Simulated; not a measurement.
Space group F-43m (No. 216); a = b = c = 5.2435 Å, α = β = γ = 90.00°

```json
[
 {"atom": "Ca", "site": "4a", "symmetry": "-43m", "x": "0.0000", "y": "0.0000", "z": "0.0000"},
 {"atom": "O", "site": "4c", "symmetry": "-43m", "x": "0.2500", "y": "0.2500", "z": "0.2500"}
]
```

In the conventional cell, repeated periodically, the Ca atom at (0.0000, 0.0000, 0.0000) of the first cell is replaced by Sc; no atom relaxes.

Task: Give the symmetry of the changed crystal and its independent sites.

Result: Cubic, point group -43m (order 24, from 24), Pearson symbol cP8. (No energy is implied.) Sites in one of the equivalent settings:

Space group P-43m (No. 215); a = b = c = 5.2435 Å, α = β = γ = 90.00°

```tsv
atom	site	symmetry	x	y	z
Sc	1a	-43m	0.0000	0.0000	0.0000
O	4e	.3m	0.2500	0.2500	0.2500
Ca	3c	-42.m	0.0000	0.5000	0.5000
```

The structure was relaxed: PBE, not spin-polarised, no dispersion term. These elements were put into this structure type; it need not be a real phase. Worked out with spglib and pymatgen to 0.01 Å.
